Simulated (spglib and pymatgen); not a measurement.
Total pair distribution g(r) of the ideal crystal, all pairs weighted alike, broadened by a Gaussian of σ = 0.08 Å:

(r (Å), g(r)): (2.2, 0.00); (2.3, 0.12); (2.4, 1.49); (2.5, 5.15); (2.6, 4.55); (2.7, 0.92); (2.8, 0.04); (2.9, 0.00); (3.0, 0.00); (3.1, 0.00); (3.2, 0.00); (3.3, 0.04); (3.4, 0.54); (3.5, 2.64); (3.6, 5.04); (3.7, 3.13); (3.8, 0.71); (3.9, 0.06); (4.0, 0.00); (4.1, 0.00); (4.2, 0.11); (4.3, 0.98); (4.4, 2.32); (4.5, 1.64); (4.6, 0.33); (4.7, 0.02); (4.8, 0.02); (4.9, 0.13); (5.0, 0.63); (5.1, 1.33); (5.2, 0.74); (5.3, 0.16); (5.4, 0.03); (5.5, 0.24); (5.6, 1.89); (5.7, 4.32); (5.8, 2.75); (5.9, 0.47); (6.0, 0.07)

Problem. To which candidate does the pair distribution belong?
A) Li6VCl8, Fm-3m (No. 225), a = b = c = 10.2177 Å, α = β = γ = 90.00°
B) VClO, Pmmn, origin choice 1 (No. 59), a = 3.3301 Å, b = 3.7627 Å, c = 8.1266 Å, α = β = γ = 90.00°
C) Li3VS4, P-43m (No. 215), a = b = c = 5.9331 Å, α = β = γ = 90.00°
D) K2VCl6, Fm-3m (No. 225), a = b = c = 9.7146 Å, α = β = γ = 90.00°

Solution. A, Li6VCl8, Fm-3m (No. 225), a = b = c = 10.2177 Å, α = β = γ = 90.00°

Other candidates: K2VCl6, DFT-relaxed, Materials Project mp-1206608; Li3VS4, DFT-relaxed, Materials Project mp-760375; VClO, DFT-relaxed, Materials Project mp-23061.

Structure: Materials Project mp-29250, relaxed with DFT. Worked out with spglib and pymatgen to 0.01 Å.
